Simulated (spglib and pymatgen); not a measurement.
MoH₂Cl₂O₃ structure problem

```
MoH2Cl2O3
1.0
    9.26397     0.00000     0.00000
    0.00000     3.92988     0.00000
    0.00000     0.00000     7.88999
H Mo Cl O
4 2 4 6
Direct
  0.58489   0.84282   0.45264
  0.91511   0.15718   0.95264
  0.41511   0.84282   0.45264
  0.08489   0.15718   0.95264
  0.50000   0.66180   0.79493
  0.00000   0.33820   0.29493
  0.74642   0.74990   0.73617
  0.75358   0.25010   0.23617
  0.25358   0.74990   0.73617
  0.24642   0.25010   0.23617
  0.50000   0.72431   0.49561
  0.00000   0.27569   0.99561
  0.50000   0.69955   0.00979
  0.00000   0.30045   0.50979
  0.50000   0.21485   0.76484
  0.00000   0.78515   0.26484
```

Compute the reciprocal basis b1, b2, b3 (a_i·b_j = 2π δ_ij).

rows in 1/Å:
```
0.6782  0.0000  0.0000
0.0000  1.5988  0.0000
0.0000  0.0000  0.7963
```

Zone volume 0.8635 Å⁻³.

Reduce the Γ-centred 4×8×4 Monkhorst–Pack mesh by symmetry and time reversal: how many points are left?

45 of 128.

The structure is the DFT-relaxed one (GGA, GGA+U or r2SCAN) of Materials Project entry mp-731671. Worked out with spglib and pymatgen to 0.01 Å.
